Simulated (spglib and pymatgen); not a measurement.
The cell below is in an arbitrary setting: basis, origin, orientation and order of atoms are not standard.

```xyz
16
Lattice="-4.3651 -6.7203 0.0000 0.0000 0.0000 13.8448 0.0000 6.7203 13.8448" Properties=species:S:1:pos:R:3 pbc="T T T"
Ag    -0.5446     1.3622    11.0485
Ag    -2.7271     0.7337    14.5853
Ag    -0.5256     4.7224    21.5077
Ag    -2.7082    -2.6264     4.1260
Se    -3.7588    -0.5468    12.5043
Se    -1.5844     0.0139     9.0064
Se    -3.7669    -4.6383     2.7825
Se    -1.5762     2.6427    13.1295
Se    -3.8510    -3.3463     9.7050
Se    -3.8591    -0.7175    19.4267
Se    -1.6766     2.8134    20.0519
Se    -1.6684    -1.2781    15.9288
Yb    -3.8230    -2.6484    14.5342
Yb    -1.6124     0.7118    18.0220
Yb    -3.7949    -5.3362     7.6118
Yb    -1.6404    -1.9760    11.0996
```

Question: What is the symmetry of this crystal? Give space group, standard cell and sites.

Answer: Orthorhombic, point group 222, Pearson symbol oP16; the primitive cell holds 16 atoms. Sites, in one of the equivalent choices of origin:

Space group P2₁2₁2₁ (No. 19); a = 4.3651 Å, b = 6.7203 Å, c = 13.8448 Å, α = 90.00°, β = 90.00°, γ = 90.00°

```json
[
 {"atom": "Yb", "site": "4a", "symmetry": "1", "x": "0.2532", "y": "0.3000", "z": "0.1240"},
 {"atom": "Ag", "site": "4a", "symmetry": "1", "x": "0.0022", "y": "0.7968", "z": "0.1277"},
 {"atom": "Se", "site": "4a", "symmetry": "1", "x": "0.7596", "y": "0.0961", "z": "0.2248"},
 {"atom": "Se", "site": "4a", "symmetry": "1", "x": "0.2615", "y": "0.0127", "z": "0.4774"}
]
```

The structure is the DFT-relaxed one (GGA, GGA+U or r2SCAN) of Materials Project entry mp-1106005. Worked out with spglib and pymatgen to 0.01 Å.
